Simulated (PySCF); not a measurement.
AlF, SMILES [Al][F] (connectivity only; charge and spin as stated), neutral, multiplicity 1. Coordinates come from a PBE0-D3(BJ)/def2-TZVPD optimisation.

TDA-PBE/def2-TZVPD (PySCF) puts the lowest singlet excitations at 5.58, 5.58, 6.54, 6.91, 7.38, 7.44 eV.

**Question.** What are the lowest excitation roots from ADC(3)/aug-cc-pVDZ (PySCF)? (An estimate is asked for; the answer gives what the named calculation found.)

**Answer.** 5.32, 5.32, 6.62, 7.13, 7.81, 7.81 eV. S1 differs by -0.25 eV (second minus first; roots are paired by order, and the bases may differ).
